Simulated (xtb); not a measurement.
xtb input:

```bash
xtb mol.xyz --gfn 2 --ohess tight --chrg 0 --uhf 2
```
mol.xyz:
```
4

Zn    -0.02494643    -1.36982615    -0.00739761
O      1.06889730     0.20900026     0.01250246
O      0.03485754     0.92034061    -0.01901997
O     -1.10011643     0.17394413     0.00550181
```

### Question
What final total energy does it print?

### Answer
-12.52226 Eh (GFN2-xTB).
